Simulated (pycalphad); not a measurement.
All values are pycalphad results on the COST 507 light-alloy database (1999) (1 atm), not direct measurements. No gas phase is included, though pure Mg would boil below 1650 K. The data set is of 1999 and partly superseded. Not assessed as a whole: an extrapolation from subsystems, which can miss ternary compounds. Kinetics are ignored, which matters at the lower temperatures.

**Mg-1.27Cr-7.97Cu (at.%): equilibrium cooling sequence**

```json
[
 {"T (K)": "850.1", "phases above": "BCC_A2 + LIQUID", "phases below": "BCC_A2 + HCP_A3 + LIQUID"},
 {"T (K)": "759.7", "phases above": "BCC_A2 + HCP_A3 + LIQUID", "phases below": "BCC_A2 + CUMG2 + HCP_A3"}
]
```

Changes were sought between steps of 50 K, so a narrower field can be missed. At the top of the range, 1650 K, the alloy is not yet fully liquid: it holds LIQUID + BCC_A2.

Database names, with the compositions (at.%) that they take in these runs: CUMG2: Mg 67 Cu 33. BCC_A2 is bcc; HCP_A3 is hcp.
